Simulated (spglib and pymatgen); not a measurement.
# Lu5Pt4 in Pnma

```cif
data_Lu20Pt16
_chemical_formula_sum 'Lu20 Pt16'
_space_group_name_H-M_alt 'Pnma'
_space_group_IT_number 62
_space_group_name_Hall '-P 2ac 2n'
_cell_length_a 7.32424
_cell_length_b 14.24574
_cell_length_c 7.36113
_cell_angle_alpha 90.000
_cell_angle_beta 90.000
_cell_angle_gamma 90.000
loop_
_atom_site_label
_atom_site_type_symbol
_atom_site_symmetry_multiplicity
_atom_site_Wyckoff_symbol
_atom_site_fract_x
_atom_site_fract_y
_atom_site_fract_z
_atom_site_occupancy
Lu1 Lu 8 d 0.14827 0.62325 0.33318 1
Lu2 Lu 8 d 0.00511 0.09164 0.17993 1
Lu3 Lu 4 c 0.18968 0.25000 0.49067 1
Pt1 Pt 8 d 0.18913 0.04038 0.53361 1
Pt2 Pt 4 c 0.05527 0.25000 0.89064 1
Pt3 Pt 4 c 0.33123 0.25000 0.14567 1
```

### Question
Do the factor-group analysis of the Γ-point phonons.

### Answer
Point group mmm, 36 atoms in the primitive cell, 108 modes. Γ = 15Ag + 12B1g + 15B2g + 12B3g + 12Au + 15B1u + 12B2u + 15B3u. Acoustic: B1u + B2u + B3u. IR active: 14B1u + 11B2u + 14B3u. Raman active: 15Ag + 12B1g + 15B2g + 12B3g. Silent: 12Au. (Labels as in phonopy's character tables, standard setting.)

The structure is the DFT-relaxed one (GGA, GGA+U or r2SCAN) of Materials Project entry mp-1202267. (spglib and pymatgen; tolerance 0.01 Å.)
